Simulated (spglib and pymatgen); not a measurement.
**Pr2CuO4 in Cmce**

Space group Cmce (No. 64); a = 5.281 Å, b = 12.950 Å, c = 5.583 Å, α = β = γ = 90.00°

```json
[
 {"atom": "Pr", "site": "8f", "symmetry": "m..", "x": "0.0000", "y": "0.1387", "z": "0.4834"},
 {"atom": "Cu", "site": "4a", "symmetry": "2/m..", "x": "0.0000", "y": "0.0000", "z": "0.0000"},
 {"atom": "O", "site": "8f", "symmetry": "m..", "x": "0.0000", "y": "0.1860", "z": "0.0685"},
 {"atom": "O", "site": "8e", "symmetry": ".2.", "x": "0.2500", "y": "0.4849", "z": "0.2500"}
]
```

The cell is strained by -2 % along [110]; perpendicular directions and fractional coordinates are kept.

### Question
What space group results, and how do the sites split?

### Answer
Monoclinic, point group 2/m (order 4, from 8), Pearson symbol mP14. (No energy is implied.) Sites in one of the equivalent settings:

Space group P2₁/c (No. 14); a = 6.8528 Å, b = 5.5835 Å, c = 5.2660 Å, α = γ = 90.00°, β = 111.78°

```json
[
 {"atom": "Pr", "site": "4e", "symmetry": "1", "x": "0.2773", "y": "0.4834", "z": "0.1387"},
 {"atom": "Cu", "site": "2a", "symmetry": "-1", "x": "0.0000", "y": "0.0000", "z": "0.0000"},
 {"atom": "O", "site": "4e", "symmetry": "1", "x": "0.3719", "y": "0.0685", "z": "0.1860"},
 {"atom": "O", "site": "4e", "symmetry": "1", "x": "0.0302", "y": "0.7500", "z": "0.2651"}
]
```

Coordinates from mp-16115 of the Materials Project (computed, not measured). (spglib and pymatgen; tolerance 0.01 Å.)
